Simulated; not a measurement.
Molecule: AlCl$_{2}$, charge 1, multiplicity 1. It need not be the lowest isomer of its formula. 
Structure (B3LYP-D3(BJ)/def2-TZVP minimum search):
SMILES: [Cl][Al+][Cl]
```xyz
3

Al     0.0000     0.0000     0.0000
Cl     0.0000     0.0000     2.0033
Cl     0.0000     0.0000    -2.0033
```
Charge +1, spin multiplicity 1.

Basis-set convergence of Hartree-Fock and CCSD(T) correlation energies (hartree) with the program. Cores are frozen in the correlated levels unless marked. Spin-orbit coupling is left out. Non-relativistic.

| basis | functions | E(HF) | E(corr, CCSD(T)) |
|---|---|---|---|
| aug-cc-pV(D+d)Z | 96 | -1160.77624 | -0.37336 |
| aug-cc-pV(T+d)Z | 165 | (withheld) | (withheld) |

Q: Fill in the missing entries.

A: 
- aug-cc-pV(T+d)Z, E(HF): -1160.81719
- aug-cc-pV(T+d)Z, E(corr, CCSD(T)): -0.48035
